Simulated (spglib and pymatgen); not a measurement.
## Y(FeSi)$_{2}$: a form to analyse

```yaml
crystal:
  lattice:
    - [-1.97535, 1.97535, 4.71781]
    - [1.97535, -1.97535, 4.71781]
    - [1.97535, 1.97535, -4.71781]
  atoms:
    - { symbol: Y, position: [0.00000, 0.00000, 0.00000] }
    - { symbol: Fe, position: [0.75000, 0.25000, 0.50000] }
    - { symbol: Fe, position: [0.25000, 0.75000, 0.50000] }
    - { symbol: Si, position: [0.63735, 0.63735, 0.00000] }
    - { symbol: Si, position: [0.36265, 0.36265, 0.00000] }
```

**Question.** Compute the reciprocal basis b1, b2, b3 (a_i·b_j = 2π δ_ij).

**Answer.** rows in 1/Å:
```
0.0000  1.5904  0.6659
1.5904  0.0000  0.6659
1.5904  1.5904  0.0000
```

Zone volume 3.369 Å⁻³.

**Question.** Reduce the Γ-centred 15×15×15 Monkhorst–Pack mesh by symmetry and time reversal: how many points are left?

**Answer.** 288 of 3375.

Coordinates from mp-5288 of the Materials Project (computed, not measured). (spglib and pymatgen; tolerance 0.01 Å.)
